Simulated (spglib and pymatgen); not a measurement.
A powder of Ba₂CePtO₆ is cubic.

Simulated powder pattern, Cu Kα, λ = 1.54184 Å (kinematic, ideal powder, no thermal factors, no anomalous dispersion; the 18 strongest lines at most, above 1 %, up to 2θ = 90°):

```csv
2θ (°),I/Imax (%)
18.05,2.7
20.87,4.0
29.68,100
34.95,1.3
42.47,28
47.78,1.7
52.67,41
61.63,18
69.88,18
77.71,6.0
85.32,22
```

What lattice and cell parameters give these lines?

With 1/d² = (h² + k² + l²)/a², the values of sin²θ stand in the ratios 3 : 4 : 8 : 11 : 16 : 20 : 24 : 32 : 40 : 48 : 56. Centring F, a = b = c = 8.514 Å, α = β = γ = 90.00°. Lines: 18.05° (111), 20.87° (200), 29.68° (220), 34.95° (311), 42.47° (400), 47.78° (420), 52.67° (422), 61.63° (440), 69.88° (620), 77.71° (444), 85.32° (642). The structure behind the pattern has space group Fm-3m (No. 225); the lines alone need not fix it.

Coordinates from mp-21879 of the Materials Project (computed, not measured). Analysis: spglib and pymatgen, 0.01 Å.
